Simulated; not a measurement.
Checking a run of the unnamed code on a (001) slab of Se (cut from a parent of space group no. 152; 6 atoms in the cell). The aim is a self-consistent single point with DFT, PBE, plane waves, PAW files.

Cell that was meant: a = 4.5048 Å, b = 4.5048 Å, c = 22.2980 Å, α = 90.00°, β = 90.00°, γ = 120.00°.

Part of the input:

Input for the unnamed code:
```yaml
    - { symbol: Se, position: [0.22334600, -0.00064900, 0.53805900] }
    - { symbol: Se, position: [-0.00840000, 0.20225700, 0.61337600] }
    - { symbol: Se, position: [0.77253800, 0.79172600, 0.68585900] }
basis:
  ecutrho_ratio: 2
kpoints:
  mp_grid: { grid: [5, 5, 1] }
hamiltonian:
```

Output, abridged:

```
WARN basis.ecutwfc = 420 eV, the default
WARN basis.ecutrho_ratio = 2 (ecutrho = 840 eV) is below the records' recommended cutoff
   [... lines left out ...]
Symmetry: 1 space group operations
Space group: P1 (ITA 1), of the structure as read, at distance tolerance 7.3e-5 Å
k-points: 13 of 25 (time reversal used)
Initial density: superposition of atomic densities (neutral atoms: chi_scale 0, normalization atom)
Initial wavefunctions: pseudopotential atomic-orbital guess
Eigensolver: davidson
Functional: x = pbe(κ = 0.804, μ = 0.2195149727645171), c = pbe(β = 0.06672455060314922)
iter 1 solved again at ethr=2.37e-3 eV; its pass at ethr=3.10e-3 eV (dr2=2.28e0 eV) is discarded
SCF iter   1: F=—  HF=-32813.681268 eV  |F-HF|=—  |Δ(HF+E_count)|=         —  Δρ=1.85e-2  dr2=2.25e0  ethr=2.37e-3  ⟨swp⟩=1.2  Hψ=3873  notcnv=0
all-band conjugate gradients solve this SCF's bands
preconditioner: auto → LDOS
SCF iter   2: F=—  HF=-32813.340925 eV  |F-HF|=—  |Δ(HF+E_count)|=   3.40e-1  S|Δr|=    0.00e0  Δρ=7.56e-3  dr2=1.87e-1  ethr=2.35e-3  ⟨swp⟩=3.1  Hψ=1178  notcnv=0
   [... lines left out ...]
SCF iter   9: F=—  HF=-32813.291564 eV  |F-HF|=—  |Δ(HF+E_count)|=   4.03e-7  S|Δr|=    0.00e0  Δρ=9.55e-6  dr2=1.61e-6  ethr=8.78e-9  ⟨swp⟩=1.6  Hψ=710  notcnv=0  defer=52
SCF iter  10: F=—  HF=-32813.291564 eV  |F-HF|=—  |Δ(HF+E_count)|=   4.83e-8  S|Δr|=    0.00e0  Δρ=3.25e-6  dr2=1.38e-7  ethr=1.68e-9  ⟨swp⟩=1.3  Hψ=707  notcnv=0  defer=52
SCF iter  11: F=-32813.291564 eV  HF=-32813.291564 eV  |F-HF|=7.99e-9  |Δ(HF+E_count)|=   1.66e-9  S|Δr|=    0.00e0  Δρ=1.19e-6  dr2=1.34e-8  ethr=1.04e-10  ⟨swp⟩=11.5  Hψ=3378  notcnv=0
SCF 1 converged in 11 iterations: F = -32813.291564 eV  dr2 = 1.34e-8
Stability not checked (fill_not_monotonic)
Free energy (F): -32813.291564 eV
Internal energy: -32813.289900 eV  (E = F + TS)
E sigma→0 (E₀):  -32813.291009 eV
Entropy (-TS):   -0.001664 eV (-0.277 meV/atom)
Fermi energy:    -0.639489 eV
--- Forces (eV/Å), atoms counted from 1 ---
  atom   1  Se     0.34207734     0.07822411    -0.00257193
  atom   2  Se    -0.13903610     0.25246892    -0.59986834
  atom   3  Se    -0.05765563    -0.18043932     0.72747767
   [... lines left out ...]
  P = ⅓ Tr σ = 0.3801 GPa (3.801 kbar)
  The stress holds the Pulay correction, which leaves out the density cutoff's part. Without it, at fixed plane waves, as pw.x and ABINIT print it …
settings of this run that can trade accuracy for cost: basis.ecutrho_ratio < 4. Do not mix this run's numbers with those of runs without the same settings …
```

Question: Is this run sound? If not, what is wrong?

Answer: The run is not sound. The fault is a density cutoff or grid that is too coarse. The density and potential grid has to resolve products of orbitals and any augmentation charge. To fix it, restore the density cutoff. The run converged in 11 iterations without an error; against the sound input the free energy falls by 29.3 meV/atom and the largest force hardly changes (0.753 to 0.752 eV/Å). The full log also holds (shortened here): “WARN basis.ecutrho_ratio = 2 (ecutrho = 840 eV) is below the records' recommended cutoff”.

The sound input it was made from differs as follows (other fixes are possible):
```diff
-basis:
-  ecutrho_ratio: 2
```

With that input, the run converged in 11 iterations: free energy E − TS (on the zero of these files) -32813.1158 eV; Fermi level (on the code's own zero) -0.64 eV; pressure averaged over the cell with its vacuum -0.05 GPa; largest force (vector length) 0.753 eV/Å (DFT, PBE, plane waves, PAW files).

On the sound input: the starting cell comes from a database of computed structures (which also holds hypothetical and non-ambient phases and stackings), without a prior relaxation at this level. The slab is cut from that crystal, and its faces are unrelaxed. Its atoms were displaced at random. Spin polarisation is off, though cut faces can carry moments; the slab shows no gap.
